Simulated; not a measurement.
Z-matrix (Å, degrees):
```
B
Si 1 2.0572
Si 1 2.0586 2 112.61
Si 1 2.0641 2 112.39 3 128.18
Si 1 2.1486 2 106.88 3 -116.66
Si 4 2.3645 1 117.21 2 179.08
Si 6 2.3543 4 109.25 1 53.41
H 7 1.5118 6 110.41 4 -172.44
Si 7 2.3535 8 110.65 6 120.14
H 9 1.5031 7 110.69 8 59.35
H 9 1.5031 10 106.93 7 120.61
H 10 1.9991 9 152.69 11 179.93
Si 12 1.5021 10 117.33 9 0.60
H 13 1.5106 12 107.54 10 180.00
H 11 2.0016 9 152.75 10 179.89
Si 15 1.5019 11 117.22 9 -0.14
H 16 1.5105 15 107.60 11 179.94
Si 9 2.3522 10 110.40 12 -59.95
H 18 1.5131 9 110.53 10 -59.31
Si 18 2.3526 19 108.97 9 120.68
Si 20 2.3519 18 108.56 19 56.44
H 21 1.5131 20 109.09 18 -56.60
Si 21 2.3524 22 110.53 20 120.88
H 23 1.5032 21 110.54 22 -58.38
H 23 1.5032 24 106.93 21 -120.03
H 24 2.0017 23 151.80 25 179.73
Si 26 1.5019 24 117.90 23 0.79
H 27 1.5105 26 107.60 24 179.65
H 25 2.0025 23 153.69 24 -179.58
Si 29 1.5021 25 116.56 23 -1.12
H 30 1.5106 29 107.57 25 -179.77
Si 21 2.3535 22 109.18 20 -118.47
Si 32 2.3531 21 108.59 22 56.71
H 33 1.5131 32 109.28 21 -56.94
Si 33 2.3529 34 110.43 32 121.11
H 35 1.5032 33 110.61 34 -59.09
H 35 1.5032 36 106.96 33 -120.04
H 37 2.0023 35 153.73 36 -178.77
Si 38 1.5021 37 116.44 35 -1.66
H 39 1.5105 38 107.58 37 -179.62
H 36 2.0034 35 152.07 37 -177.51
Si 41 1.5021 36 117.67 35 -2.69
H 42 1.5105 41 107.60 36 -178.64
Si 35 2.3535 36 110.74 41 61.81
H 44 1.5120 35 110.60 36 58.66
Si 44 2.3530 45 110.51 35 -120.17
Si 18 2.3536 19 109.13 20 118.39
Si 44 2.3536 45 110.49 46 -119.80
Si 23 2.3536 24 110.83 26 59.19
H 49 1.5119 23 110.61 24 58.84
Si 7 2.3544 8 110.67 6 -119.54
Si 49 2.3545 50 110.44 23 120.38
Si 49 2.3550 50 110.60 52 119.61
Si 6 2.3574 7 108.01 8 -56.56
H 54 1.5117 6 110.83 7 56.68
Si 54 2.3508 55 110.78 6 117.41
Si 56 2.3508 54 109.52 55 -55.42
H 57 1.5117 56 110.58 54 55.16
Si 57 2.3539 58 110.61 56 -122.00
H 59 1.5033 57 110.67 58 58.22
H 59 1.5033 60 106.64 57 119.51
H 60 1.9937 59 150.72 61 177.19
Si 62 1.5013 60 117.66 59 3.50
H 63 1.5106 62 107.55 60 178.39
H 61 1.9974 59 154.16 60 177.44
Si 65 1.5023 61 115.75 59 2.75
H 66 1.5108 65 107.43 61 178.90
Si 59 2.3537 60 110.37 62 -63.28
H 68 1.5119 59 110.57 60 -57.41
Si 68 2.3503 69 110.45 59 -121.43
Si 70 2.3508 68 109.45 69 -55.21
H 71 1.5120 70 110.38 68 55.03
Si 71 2.3536 72 110.61 70 -121.77
H 73 1.5032 71 110.58 72 57.43
H 73 1.5032 74 106.65 71 119.49
H 74 1.9920 73 150.23 75 179.65
Si 76 1.5013 74 118.14 73 0.65
H 77 1.5105 76 107.57 74 179.68
H 75 1.9973 73 154.70 74 -178.97
Si 79 1.5023 75 115.35 73 -1.33
H 80 1.5109 79 107.38 75 -179.30
Si 73 2.3537 74 110.61 76 -60.86
H 82 1.5118 73 110.67 74 -57.59
Si 82 2.3502 83 110.48 73 -121.76
Si 84 2.3504 82 109.59 83 -55.12
H 85 1.5117 84 110.80 82 55.32
Si 54 2.3540 55 110.56 56 121.51
H 87 1.5033 54 110.05 55 59.70
H 87 1.5033 88 106.54 85 -119.70
H 89 1.9950 87 150.87 88 177.65
Si 90 1.5013 89 117.34 87 2.90
H 91 1.5106 90 107.53 89 178.80
H 88 1.9989 87 154.28 89 177.96
Si 93 1.5022 88 115.21 87 2.32
H 94 1.5109 93 107.39 88 179.24
Si 91 2.3603 90 114.71 89 -63.15
H 96 1.5118 91 110.68 90 -42.41
Si 77 2.3606 76 114.66 74 -62.23
H 98 1.5119 77 110.65 76 -42.76
Si 16 2.3607 15 114.32 11 -61.64
H 100 1.5126 16 110.51 15 -42.81
Si 63 2.3607 62 114.65 60 -63.49
H 102 1.5118 63 110.70 62 -42.34
Si 42 2.3609 41 114.25 36 62.85
H 104 1.5124 42 110.50 41 42.81
Si 39 2.3612 38 114.49 37 -61.13
H 106 1.5125 39 110.57 38 -42.95
Si 27 2.3617 26 114.56 24 -61.57
H 108 1.5119 27 110.54 26 -44.05
Si 16 2.3617 15 114.65 11 61.14
H 110 1.5120 16 110.60 15 43.86
Si 39 2.3617 38 114.60 37 61.66
H 112 1.5120 39 110.56 38 43.44
Si 30 2.3618 29 114.62 25 61.49
H 114 1.5120 30 110.49 29 44.04
Si 42 2.3622 41 114.61 36 -59.95
H 116 1.5120 42 110.49 41 -44.19
Si 13 2.3622 12 114.49 10 -61.39
H 118 1.5120 13 110.40 12 -43.93
```
Charge 0, spin multiplicity 2.

Q: What is the computed total energy, dipole moment and highest occupied spin orbital (PBE-D3(BJ)/def2-SVP)?

A: 
```
Quantity                               Result
-----------------------------  --------------
total energy                   -16838.9488 Ha
dipole moment                          0.67 D
highest occupied spin orbital        -5.68 eV
```
